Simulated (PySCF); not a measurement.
Gas-phase reaction: 2 SnH3Cl + 5 SnCl2 ⇌ 4 SnCl3 + 3 SnH2

Energies from PySCF, thermal terms from the rigid-rotor harmonic-oscillator model, ideal gas at 1 bar. † marks an energy on the PBE0/def2-TZVP geometry and frequencies; other levels use their own. MP2 freezes the core. Open shells (unrestricted): SnCl3 (multiplicity 2); the rest are closed-shell singlets. B3LYP is the form with VWN-RPA correlation. Sn: scalar-relativistic def2 core potential, no spin-orbit coupling. SnH3Cl, SnCl3, SnH2: computed as isolated molecules; such fragments, hydroxides, amides, oligomers or adducts are transient or little studied in the gas. MP2 isn't extrapolated to the basis-set limit; its ΔH°(298 K) is 659.5 kJ in def2-SVP and 771.8 kJ in def2-TZVPP. The harmonic model lacks anharmonicity and excited electronic states, which grow with temperature; levels with a mode under 35 cm⁻¹ are left out. Soft modes under 120 cm⁻¹ make the harmonic entropy rough for SnCl2, SnCl3.

ΔH° and ΔS° at 298 K: B3LYP/def2-TZVP† 720 kJ, 12 J/K; M06-2X/def2-TZVP† 651 kJ, 12 J/K; MP2/def2-SVP† 659 kJ, 12 J/K; PBE/def2-SVP 680 kJ, 21 J/K; PBE/def2-TZVP† 704 kJ, 12 J/K.

Task: With the heat capacities included, give log10 K (1 bar) at 500, 600, 800, 1000, 1400 K from B3LYP/def2-TZVP†, M06-2X/def2-TZVP†, MP2/def2-SVP†, PBE/def2-SVP, PBE/def2-TZVP†.

Result: 
```
T (K)  B3LYP/def2-TZVP†  M06-2X/def2-TZVP†  MP2/def2-SVP†  PBE/def2-SVP  PBE/def2-TZVP†
-----  ----------------  -----------------  -------------  ------------  --------------
500               -74.5              -67.2          -68.1         -69.8           -72.8
600               -61.9              -55.8          -56.6         -57.9           -60.5
800               -46.1              -41.6          -42.1         -43.0           -45.0
1000              -36.6              -33.0          -33.4         -34.0           -35.7
1400              -25.7              -23.1          -23.4         -23.7           -25.1
```
